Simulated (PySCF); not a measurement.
Gas-phase reaction: SnHCl + 2 I2 = SnI4 + HCl

Method: PySCF energies (xtb for GFN2) plus ideal-gas RRHO corrections (1 bar). † marks an energy on the PBE0/def2-TZVP geometry and frequencies; other levels use their own. MP2 freezes the core. All species are closed-shell singlets. I, Sn: scalar-relativistic def2 core potential, no spin-orbit coupling. SnHCl: computed as isolated molecules; such fragments, hydroxides, amides, oligomers or adducts are transient or little studied in the gas. MP2 isn't extrapolated to the basis-set limit.

```
level               ΔH°(298 K), kJ
------------------  --------------
GFN2-xTB                      -216
MP2/def2-SVP†                 -427
MP2/def2-TZVPP†                  …
PBE/def2-TZVP†                   …
PBE0/def2-QZVP†               -348
PBE0/def2-TZVP                   …
r2SCAN/def2-TZVP†             -363
ωB97M-V/def2-TZVP†               …
```

Problem. Complete the blanks.

Solution. 
- MP2/def2-TZVPP†, ΔH°(298 K), kJ: -413
- PBE/def2-TZVP†, ΔH°(298 K), kJ: -322
- PBE0/def2-TZVP, ΔH°(298 K), kJ: -349
- ωB97M-V/def2-TZVP†, ΔH°(298 K), kJ: -353
